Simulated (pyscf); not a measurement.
H₂N–SiH(NH₂)–SH (SMILES N[SiH](N)S) + HI (SMILES I) → H₂N–SiH(NH₂)–I (SMILES N[SiH](N)I) + H₂S (SMILES S), a four-centre exchange (singlet surface; S–Si, H–I broken, I–Si, H–S formed). Single points on ωB97X-D3(BJ)/def2-SVP structures (PySCF, gas phase). Energies in eV from the separated reactants.

Small-basis levels: PySCF, no dispersion term, spherical d functions. AM1 to PM7: differences of heats of formation from MOPAC, which are fitted to 298 K values and so differ in kind from electronic energies by zero-point and thermal terms. Cost: rough CPU time at the saddle relative to B3LYP/6-31G*+LANL2DZ, from one job on a shared machine.

```
level                   barrier  reaction energy        cost
----------------------  -------  ---------------  ----------
HF/6-31G*+LANL2DZ          1.06            -0.41         0.1
MP2/6-31G*+LANL2DZ         0.93            -0.23         0.1
BP86/6-31G*+LANL2DZ        0.38            -0.35           1
PBE/6-31G*+LANL2DZ         0.28            -0.36           2
B3LYP/6-31G*+LANL2DZ       0.62            -0.33           1
M06-2X/6-31G*+LANL2DZ      0.37            -0.38           2
PBE/def2-SVP               0.39            -0.26           2
AM1                        0.85            -0.13           –
PM3                       -1.33            -1.48           –
ωB97M-D3(BJ)/def2-TZVP     0.57            -0.27           –
```

Against the last row the barrier runs from -1.90 (PM3) to +0.49 eV (HF/6-31G*+LANL2DZ). At PM3 this geometry lies under one side, so the entry may be no barrier of that level: it is a single point on another level's saddle. ωB97M-D3(BJ)/def2-TZVP has limits of its own. On the reactant side the descent ends in a complex, 0.18 eV under the separated species and 0.60 eV under the saddle at ωB97X-D3(BJ)/def2-TZVP. At ωB97X-D3(BJ)/def2-TZVP the barrier from the zero used here is 0.42 eV. One saddle was located; it need not be the lowest between these sides. In the def2 sets elements past Kr carry core potentials, without spin-orbit coupling.
